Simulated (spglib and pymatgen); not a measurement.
Here is the system:

```
CELL_PARAMETERS angstrom
      7.35628     0.00000     0.00000
      0.00000     7.35628     0.00000
      0.00000     0.00000     3.64698
ATOMIC_POSITIONS crystal
  Tb 0.17597 0.67597 0.50000
  Tb 0.82403 0.32403 0.50000
  Tb 0.32403 0.17597 0.50000
  Tb 0.67597 0.82403 0.50000
  Ni 0.38154 0.88154 0.00000
  Ni 0.61846 0.11846 0.00000
  Ni 0.11846 0.38154 0.00000
  Ni 0.88154 0.61846 0.00000
  Sn 0.50000 0.50000 0.00000
  Sn 0.00000 0.00000 0.00000
```

Question: Determine the space group and list the independent atoms.

Answer: Tetragonal, point group 4/mmm, Pearson symbol tP10; the primitive cell holds 10 atoms. Sites, in one of the equivalent choices of origin:

Space group P4/mbm (No. 127); a = 7.356 Å, b = 7.356 Å, c = 3.647 Å, α = 90.00°, β = 90.00°, γ = 90.00°

```tsv
atom	site	symmetry	x	y	z
Tb	4h	m.2m	0.3240	0.1760	0.5000
Ni	4g	m.2m	0.1185	0.3815	0.0000
Sn	2a	4/m..	0.0000	0.0000	0.0000
```

Coordinates from mp-1078771 of the Materials Project (computed, not measured). Worked out with spglib and pymatgen to 0.01 Å.
